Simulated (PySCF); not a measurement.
Ga(H)(Et)(OH) (C₂H₇GaO), SMILES C[CH2][GaH][OH].

The structure is a stationary point at B3LYP-D3(BJ)/def2-SVP. The structure was generated by enumeration; whether it is a known compound was not checked. One conformer was computed; it need not be the lowest.

Two levels are set side by side: PBE/def2-TZVP (PySCF) and B3LYP/def2-TZVP (PySCF). Same geometry, gas phase. Differences are taken from unrounded values.

```tsv
quantity	B3LYP
orbital gap (eV)	6.44
highest occupied level (eV)	-7.44
lowest empty level (eV)	-1.00
dipole moment (D)	2.32
mean polarisability (bohr³)	56.6
```

Task: What does PBE give, and how far is it from B3LYP? (The exact figures need the calculation; the answer reports its results.)

Result: 
```json
[
 {"quantity": "orbital gap (eV)", "PBE": "4.88", "PBE minus B3LYP": "-1.56"},
 {"quantity": "highest occupied level (eV)", "PBE": "-6.38", "PBE minus B3LYP": "1.06"},
 {"quantity": "lowest empty level (eV)", "PBE": "-1.50", "PBE minus B3LYP": "-0.50"},
 {"quantity": "dipole moment (D)", "PBE": "2.22", "PBE minus B3LYP": "-0.10"},
 {"quantity": "mean polarisability (bohr³)", "PBE": "58.6", "PBE minus B3LYP": "2.0"}
]
```

Without exact exchange PBE keeps part of each electron's self-repulsion, which lifts occupied levels and narrows the gap. PBE's more diffuse valence density responds more strongly to a field. Differences between two approximate levels are no errors against the true value.

Rough cost on one machine, each run with all the roots and properties that it gave: B3LYP against PBE within a factor of 2.
